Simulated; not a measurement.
Variants of one calculation on AgI (F-43m, 2 atoms in the cell)

```xyz
2
Lattice="0.0000 3.2821 3.2821 3.2821 0.0000 3.2821 3.2821 3.2821 0.0000" Properties=species:S:1:pos:R:3 pbc="T T T"
Ag     0.0000     0.0000     0.0000
I      4.9231     4.9231     4.9231
```

Base run A: HSE06, self-consistent single point.

Its settings: basis.ecutwfc = 420 eV; kpoints.mp_grid.grid = 5 5 5; hamiltonian.xc = hse06; hamiltonian.pseudopotentials = {kind: paw}, with the files named one by one; scf.occupations.method = fixed.

The starting cell comes from a database of computed structures (which also holds hypothetical and non-ambient phases and stackings), without a prior relaxation at this level. Spin-orbit coupling is off. The program's pressure includes its estimate of the finite-basis (Pulay) stress.

ΔF is the free energy per atom less that of run A. A dash stands where there is no value to compare (another energy zero or no entropy term, no result, no spin, no clean gap, or a mesh too coarse for one). Absolute energies have different zeros for different potentials, functionals, Hubbard and dispersion terms and are not compared across them.

| run | change | ΔF (meV/atom) | pressure (GPa) | gap on the mesh (eV) |
|---|---|---|---|---|
| A | base | 0.00 | 0.70 | 2.500 |
| B | hamiltonian.xc: hse06 → pbesol; hamiltonian.pseudopotentials: {kind: paw}, with the files named one by one → {kind: paw} (the program's default PAW files) [PBEsol] | – | -1.52 | 1.203 |
| C | hamiltonian.xc: hse06 → pbe0 [PBE0] | – | 0.65 | 3.165 |
| D | scf.convergence.dr2_threshold: default (1e-07 eV) → 1e-10 eV | 0.00 | 0.70 | 2.500 |
| E | scf.mixing.algorithm: default (the program chose MSR1) → broyden; scf.mixing.beta: default → 0.5 | 0.00 | 0.70 | 2.500 |
| F | scf.eigensolver.kind: default (the program chose davidson) → davidson | 0.00 | 0.70 | 2.500 |
| G | scf.mixing.algorithm: default (the program chose MSR1) → broyden | 0.00 | 0.70 | 2.500 |

Run C against A: The pressure moves little (0.70 to 0.65 GPa) and the gap on the mesh goes from 2.500 to 3.165 eV.

Run F against A: The free energy hardly moves (within 1 meV/atom), the pressure stays at 0.70 GPa and the gap on the mesh stays at 2.500 eV.

Run B against A: The pressure goes from 0.70 to -1.52 GPa and the gap on the mesh goes from 2.500 to 1.203 eV.

Keys are those of the program.
